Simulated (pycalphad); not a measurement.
Source of the numbers: pycalphad with the COST 507 light-alloy database (1999); pressure 1 atm. The database dates from 1999; later assessments differ in places, in temperatures and in the compounds included. Kinetics are ignored, which matters at the lower temperatures.

Question: How does the equilibrium phase assembly of Zn-1.05Al (at.%) change on cooling from 577 °C to 37 °C?

Answer: 
| T (°C) | phases above | phases below |
|---|---|---|
| 415.6 | LIQUID | HCP_ZN + LIQUID |
| 407.0 | HCP_ZN + LIQUID | HCP_ZN |
| 238.8 | HCP_ZN | FCC_A1 + HCP_ZN |
Changes were sought between steps of 20 K, so a narrower field can be missed.

FCC_A1 is fcc; HCP_ZN is hcp (Zn).
